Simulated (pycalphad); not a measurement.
Effect of Mn content in Al-Mn

All values are pycalphad results on the COST 507 light-alloy database (1999) (1 atm), not direct measurements. The data set is of 1999 and partly superseded. Phase fractions are per mole of atoms.

Q: One of these alloys has its liquidus at 1158 K, its solidus at 931 K, and holds AL12MN 0.76, AL6MN 0.24 at 690 K. Which?
A) Al-31.75Mn (wt.%)
B) Al-17.27Mn (wt.%)
C) Al-24.82Mn (wt.%)
D) Al-54.67Mn (wt.%)

A: B, Al-17.27Mn (wt.%). The others: Al-24.82Mn (wt.%), liquidus 1209, solidus 931; Al-31.75Mn (wt.%), liquidus 1252, solidus 978; Al-54.67Mn (wt.%), liquidus 1406, solidus 1314

Database names, with the compositions (at.%) that they take in these runs: AL6MN: Al 86 Mn 14; AL12MN: Al 92 Mn 8.
